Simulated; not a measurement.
The lowest singlet and triplet of H4Si2 (SMILES [SiH2]=[SiH2]); geometries from B3LYP-D3(BJ)/def2-TZVP, each state relaxed from the structure named, with no frequency check.
Singlet (charge 0, multiplicity 1):
```xyz
6

Si    -1.063    -0.034     0.183
Si     1.063     0.034    -0.183
H     -1.879     1.172    -0.074
H     -1.802    -1.286    -0.083
H      1.879    -1.172     0.074
H      1.802     1.286     0.083
```

A positive gap puts the triplet lower; no zero-point energy. R- takes a restricted singlet. U- takes an unrestricted singlet (broken symmetry where lower, unprojected). The triplet is unrestricted in single-reference levels.

Correlated levels freeze the cores.

Codes used: the program with Gaussian orbitals.

Problem. One of these levels gives -162.1 kJ/mol for the gap E(singlet) − E(triplet), vertical, at the singlet's geometry. Which one is it?
A) U-HF/cc-pV(D+d)Z (spin-contaminated)
B) U-B3LYP/def2-TZVPP
C) R-SVWN5/def2-TZVPP
D) U-MP2/cc-pV(T+d)Z (spin-contaminated)

Solution. B, U-B3LYP/def2-TZVPP. The others give -98.0 (U-HF/cc-pV(D+d)Z (spin-contaminated)), -182.0 (R-SVWN5/def2-TZVPP), -128.9 (U-MP2/cc-pV(T+d)Z (spin-contaminated))
